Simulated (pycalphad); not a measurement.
All values are pycalphad results on the COST 507 light-alloy database (1999) (1 atm), not direct measurements. The data set is of 1999 and partly superseded. Diffusion is slow at the low end, where real alloys seldom reach equilibrium.

Molar enthalpy of Fe-66.8Ti (at.%) in equilibrium (SER reference):

```json
[
 {"T (K)": "2150", "H (kJ/mol)": "69.03", "phases": "liquid"},
 {"T (K)": "2070", "H (kJ/mol)": "65.34", "phases": "liquid"},
 {"T (K)": "1990", "H (kJ/mol)": "61.64", "phases": "liquid"},
 {"T (K)": "1910", "H (kJ/mol)": "57.95", "phases": "liquid"},
 {"T (K)": "1830", "H (kJ/mol)": "54.26", "phases": "liquid"},
 {"T (K)": "1750", "H (kJ/mol)": "50.64", "phases": "liquid"},
 {"T (K)": "1670", "H (kJ/mol)": "47.13", "phases": "liquid"},
 {"T (K)": "1590", "H (kJ/mol)": "43.75", "phases": "liquid"},
 {"T (K)": "1510", "H (kJ/mol)": "40.51", "phases": "liquid"},
 {"T (K)": "1470", "H (kJ/mol)": "38.94", "phases": "liquid"},
 {"T (K)": "1430", "H (kJ/mol)": "36.86", "phases": "liquid + FETI"},
 {"T (K)": "1350", "H (kJ/mol)": "30.45", "phases": "liquid + FETI"},
 {"T (K)": "1310", "H (kJ/mol)": "20.87", "phases": "bcc + FETI"},
 {"T (K)": "1270", "H (kJ/mol)": "19.41", "phases": "bcc + FETI"},
 {"T (K)": "1190", "H (kJ/mol)": "16.57", "phases": "bcc + FETI"},
 {"T (K)": "1110", "H (kJ/mol)": "13.83", "phases": "bcc + FETI"},
 {"T (K)": "1030", "H (kJ/mol)": "11.17", "phases": "FETI + bcc"},
 {"T (K)": "950", "H (kJ/mol)": "8.59", "phases": "FETI + bcc"},
 {"T (K)": "870", "H (kJ/mol)": "6.08", "phases": "FETI + bcc"},
 {"T (K)": "790", "H (kJ/mol)": "1.18", "phases": "FETI + hcp"},
 {"T (K)": "710", "H (kJ/mol)": "-1.17", "phases": "FETI + hcp"},
 {"T (K)": "630", "H (kJ/mol)": "-3.45", "phases": "FETI + hcp"},
 {"T (K)": "550", "H (kJ/mol)": "-5.67", "phases": "FETI + hcp"}
]
```

Cooling from 1470 K to 1310 K, across the freezing range, releases 18.1 kJ/mol, or 358 J/g. The slope is 39 J/(mol K) in the liquid and 37 J/(mol K) just below the solidus, where it includes any heat of precipitation. Liquidus 1439 K, solidus 1349 K. Changes were sought between steps of 40 K, so a narrower field can be missed.

Database names, with the compositions (at.%) that they take in these runs: FETI: Fe 50 Ti 50.
